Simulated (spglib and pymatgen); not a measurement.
```cif
data_Dy8S12
_chemical_formula_sum 'Dy8 S12'
_space_group_name_H-M_alt 'Pnma'
_space_group_IT_number 62
_space_group_name_Hall '-P 2ac 2n'
_cell_length_a 7.30211
_cell_length_b 3.87384
_cell_length_c 15.15901
_cell_angle_alpha 90.000
_cell_angle_beta 90.000
_cell_angle_gamma 90.000
loop_
_atom_site_label
_atom_site_type_symbol
_atom_site_symmetry_multiplicity
_atom_site_Wyckoff_symbol
_atom_site_fract_x
_atom_site_fract_y
_atom_site_fract_z
_atom_site_occupancy
Dy1 Dy 4 c 0.26649 0.25000 0.04282 1
Dy2 Dy 4 c 0.14127 0.25000 0.79559 1
S1 S 4 c 0.15098 0.25000 0.21830 1
S2 S 4 c 0.37639 0.25000 0.43237 1
S3 S 4 c 0.01076 0.25000 0.60747 1
```

Problem. Treat the ions as point charges Dy +3, S -2: what are the Madelung potentials and the lattice sum per formula unit?

Solution. Ewald energy -130.71 eV per Dy2S3 (-12612 kJ/mol). Potentials: Dy (4c at 0.266, 0.250, 0.043) -25.59 V, Dy (4c at 0.141, 0.250, 0.796) -25.89 V, S (4c at 0.151, 0.250, 0.218) 18.09 V, S (4c at 0.376, 0.250, 0.432) 18.19 V, S (4c at 0.011, 0.250, 0.607) 17.21 V (zero of potential: the cell average). This is the point-charge term alone, without repulsion, polarisation or covalency.

Coordinates from mp-8850 of the Materials Project (computed, not measured). Analysis: spglib and pymatgen, 0.01 Å.
